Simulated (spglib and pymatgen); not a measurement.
## SrMg2Pd structure problem

Space group Cmcm (No. 63); a = 4.3440 Å, b = 11.3445 Å, c = 8.2314 Å, α = 90.00°, β = 90.00°, γ = 90.00°

```csv
atom,site,symmetry,x,y,z
Sr,4c,m2m,0.0000,0.0522,0.7500
Mg,8f,m..,0.0000,0.6677,0.0603
Pd,4c,m2m,0.0000,0.2288,0.2500
```

### Question
Compute the powder pattern for Cu Kα radiation (λ = 1.54184 Å).

### Answer
Simulated powder pattern, Cu Kα, λ = 1.54184 Å (kinematic, ideal powder, no thermal factors, no anomalous dispersion; the 30 strongest lines at most, above 1 %, up to 2θ = 90°):

```tsv
2θ (°)	I/Imax (%)	hkl
15.62	21	(020)
21.59	63	(002)
21.91	25	(110)
24.46	30	(111)
30.95	54	(112)
31.55	8.2	(040)
33.24	100	(131)
33.42	40	(041)
38.55	20	(042)
39.66	29	(113)
41.58	27	(200)
44.00	15	(004)
45.89	40	(133)
46.03	6.5	(043)
47.32	15	(202)
49.68	9.7	(114)
50.51	6.4	(152)
53.32	8.9	(062)
54.36	19	(241)
57.99	11	(242)
61.02	7.8	(170)
62.14	10	(204)
62.17	11	(171)
65.46	13	(135)
65.53	7.2	(172)
65.57	7.3	(045)
69.80	7.6	(262)
70.58	10	(331)
78.93	7.8	(333)
80.69	8.0	(245)
```

Structure: Materials Project mp-1079853, relaxed with DFT. By spglib and pymatgen, symprec 0.01 Å.
